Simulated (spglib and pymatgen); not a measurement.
# LiIrF6: a form to analyse

This cell was written in a non-standard basis with a shifted origin.

```xyz
8
Lattice="2.6075 -2.5114 -3.9288 -1.2240 0.4221 -9.3816 3.6081 -0.4287 -8.7458" Properties=species:S:1:pos:R:3 pbc="T T T"
F      4.0692    -1.3504   -10.0280
F      4.3779    -1.8309   -14.5147
F      3.0151    -2.0551   -16.9631
F      2.3594    -0.6360    -8.0658
F      2.6681    -1.1164   -12.5525
F      5.1058    -2.5010   -18.9278
Ir     2.8684    -2.2748    -8.8817
Li     0.9526    -0.8080   -11.6081
```

Task: What is the symmetry of this crystal? Give space group, standard cell and sites.

Result: Trigonal, point group -3, Pearson symbol hR8; the primitive cell holds 8 atoms. Sites, in one of the equivalent choices of origin:

Space group R-3, hexagonal axes (No. 148); a = 4.9474 Å, b = 4.9474 Å, c = 13.5443 Å, α = 90.00°, β = 90.00°, γ = 120.00°

```json
[
 {"atom": "Li", "site": "3b", "symmetry": "-3.", "x": "0.0000", "y": "0.0000", "z": "0.5000"},
 {"atom": "Ir", "site": "3a", "symmetry": "-3.", "x": "0.0000", "y": "0.0000", "z": "0.0000"},
 {"atom": "F", "site": "18f", "symmetry": "1", "x": "0.0259", "y": "0.3244", "z": "0.0817"}
]
```

The structure is the DFT-relaxed one (GGA, GGA+U or r2SCAN) of Materials Project entry mp-11172. (spglib and pymatgen; tolerance 0.01 Å.)
